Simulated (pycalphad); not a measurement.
Source of the numbers: pycalphad with the COST 507 light-alloy database (1999); pressure 1 atm. The data set is of 1999 and partly superseded.

### Question
How does the equilibrium phase assembly of Al-6.24Sn-0.32Zn (at.%) change on cooling from 1100 K to 380 K?

### Answer
```tsv
T (K)	phases above	phases below
900.0	liquid	fcc + liquid
500.3	fcc + liquid	bct (Sn) + fcc + liquid
500.0	bct (Sn) + fcc + liquid	bct (Sn) + fcc
```
Changes were sought between steps of 40 K, so a narrower field can be missed.
